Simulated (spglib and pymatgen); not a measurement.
Space group R-3m, hexagonal axes (No. 166); a = 2.9543 Å, b = 2.9543 Å, c = 18.1061 Å, α = 90.00°, β = 90.00°, γ = 120.00°

```json
[
 {"atom": "Ni", "site": "3b", "symmetry": "-3m", "x": "0.0000", "y": "0.0000", "z": "0.5000"},
 {"atom": "Au", "site": "3a", "symmetry": "-3m", "x": "0.0000", "y": "0.0000", "z": "0.0000"},
 {"atom": "O", "site": "6c", "symmetry": "3m", "x": "0.0000", "y": "0.0000", "z": "0.1123"}
]
```

Question: Expand the sites to the full conventional cell.

Answer: 12 atoms, in fractional coordinates:

```tsv
atom	x	y	z
Ni	0.0000	0.0000	0.5000
Ni	0.3333	0.6667	0.1667
Ni	0.6667	0.3333	0.8333
Au	0.0000	0.0000	0.0000
Au	0.3333	0.6667	0.6667
Au	0.6667	0.3333	0.3333
O	0.0000	0.0000	0.1123
O	0.0000	0.0000	0.8877
O	0.3333	0.6667	0.5544
O	0.3333	0.6667	0.7790
O	0.6667	0.3333	0.2210
O	0.6667	0.3333	0.4456
```

Coordinates from mp-997167 of the Materials Project (computed, not measured). Analysis: spglib and pymatgen, 0.01 Å.
